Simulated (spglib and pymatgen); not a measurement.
An unreduced description of a crystal follows.

```yaml
crystal:
  lattice:
    - [1.72416, -7.95451, -9.37076]
    - [1.72416, 7.95451, 0.00000]
    - [1.72416, 7.95451, 9.37076]
  atoms:
    - { symbol: B, position: [0.29241, 0.66829, 0.10673] }
    - { symbol: B, position: [0.44520, 0.11084, 0.51139] }
    - { symbol: B, position: [0.64951, 0.76997, 0.64795] }
    - { symbol: B, position: [0.44520, 0.80830, 0.81393] }
    - { symbol: B, position: [0.38467, 0.08063, 0.60213] }
    - { symbol: B, position: [0.46019, 0.42959, 0.17765] }
    - { symbol: B, position: [0.19535, 0.17829, 0.69379] }
    - { symbol: B, position: [0.64951, 0.33193, 0.08599] }
    - { symbol: B, position: [0.39966, 0.39938, 0.26839] }
    - { symbol: B, position: [0.29241, 0.86201, 0.91301] }
    - { symbol: B, position: [0.55245, 0.64821, 0.86677] }
    - { symbol: B, position: [0.39966, 0.70192, 0.96585] }
    - { symbol: B, position: [0.19535, 0.74025, 0.13183] }
    - { symbol: B, position: [0.55245, 0.84193, 0.67305] }
    - { symbol: Gd, position: [0.02665, 0.48527, 0.55551] }
    - { symbol: Gd, position: [0.81821, 0.40215, 0.84707] }
    - { symbol: Gd, position: [0.16390, 0.52217, 0.38136] }
    - { symbol: Gd, position: [0.02665, 0.10807, 0.93271] }
    - { symbol: Gd, position: [0.81821, 0.02495, 0.22427] }
    - { symbol: Gd, position: [0.68096, 0.98805, 0.39842] }
    - { symbol: Mn, position: [0.86833, 0.61331, 0.58579] }
    - { symbol: Mn, position: [0.97653, 0.89691, 0.19399] }
```

Problem. Find the space group, the conventional cell and the occupied Wyckoff positions.

Solution. Orthorhombic, point group mmm, Pearson symbol oS44; the primitive cell holds 22 atoms. Sites, in one of the equivalent choices of origin:

Space group Cmcm (No. 63); a = 3.448 Å, b = 15.909 Å, c = 9.371 Å, α = β = γ = 90.00°

```tsv
atom	site	symmetry	x	y	z
Gd	8f	m..	0.0000	0.1042	0.5614
Gd	4c	m2m	0.0000	0.2415	0.2500
Mn	4c	m2m	0.0000	0.0541	0.2500
B	4c	m2m	0.0000	0.4622	0.2500
B	8f	m..	0.0000	0.7271	0.0310
B	8f	m..	0.0000	0.6300	0.1531
B	8f	m..	0.0000	0.5228	0.0987
```

Structure: Materials Project mp-976437, relaxed with DFT. Analysis: spglib and pymatgen, 0.01 Å.
